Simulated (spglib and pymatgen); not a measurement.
## WO3: a form to analyse

This cell was written in a non-standard basis with a shifted origin.

```xyz
16
Lattice="-7.7185 7.7185 -3.8826 -7.7185 0.0000 3.8826 0.0000 0.0000 3.8826" Properties=species:S:1:pos:R:3 pbc="T T T"
O    -10.1575     7.5548    -0.6893
O    -14.0232     7.6017     3.1933
O    -12.1138     5.6453     3.1993
O     -6.2824     1.8084     5.1645
O    -10.1639     3.6955     3.1993
O     -8.2076     1.7861     3.1933
O     -2.4231     1.7702     1.2281
O     -6.3205     5.6677     1.2281
O     -4.3483     1.7926     3.1993
O     -8.2545     5.6518    -0.6893
O    -10.1798     5.6295     1.2819
O     -6.2982     3.7424     3.1993
W     -6.3812     5.7283    -0.8047
W    -10.2404     5.5689     3.3147
W     -2.3624     1.7096     3.0778
W     -6.2217     1.8690     3.3147
```

**Question.** Determine the space group and list the independent atoms.

**Answer.** Tetragonal, point group -42m, Pearson symbol tP16; the primitive cell holds 16 atoms. Sites, in one of the equivalent choices of origin:

Space group P-42₁m (No. 113); a = b = 7.719 Å, c = 3.883 Å, α = β = γ = 90.00°

| atom | site | symmetry | x | y | z |
|---|---|---|---|---|---|
| W | 4e | ..m | 0.7397 | 0.2397 | 0.0305 |
| O | 4e | ..m | 0.2475 | 0.2525 | 0.4931 |
| O | 8f | 1 | 0.2504 | 0.0030 | 0.0008 |

Structure: Materials Project mp-2235359, relaxed with DFT. Analysis: spglib and pymatgen, 0.01 Å.
